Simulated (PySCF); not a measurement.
Gas-phase reaction: SF₆ + 3 SF₂ = 4 SF₃

Energies from PySCF (xtb for GFN2), thermal terms from the rigid-rotor harmonic-oscillator model, ideal gas at 1 bar. 'Table' is the NASA 1993 thermochemical table (part measured, part estimated). After a fit of one offset per element over all species, the range-separated, M06-2X, PBE0/def2-QZVP and CCSD(T)/def2-TZVPP enthalpies, where run, lie to one side of the table for SF₃ (+47 kJ/mol): a fault of the table's entry, another state or a shared error of the levels is possible; this was not checked at source. † marks an energy on the PBE0/def2-TZVP geometry and frequencies; other levels use their own. Open shells (unrestricted): SF₃ (multiplicity 2); the rest are closed-shell singlets. GFN2 has no spin-polarisation term. For this reaction the table lies outside the span of B3LYP, CCSD(T), M06-2X, MP2, PBE0, r2SCAN, ωB97M-V, ωB97X-V in their largest bases here; which side is off was not settled. The table's entry may be an old estimate for SF₂, SF₃ (not checked at source). Warning, point group unlike the PBE0 one: SF₃ (GFN2-xTB).

r2SCAN/def2-TZVP† gives ΔH°(298 K) = 169.2 kJ.

What does GFN2-xTB give, and where does the table lie?

GFN2-xTB: 237.7 kJ. Table: 98.3 kJ.
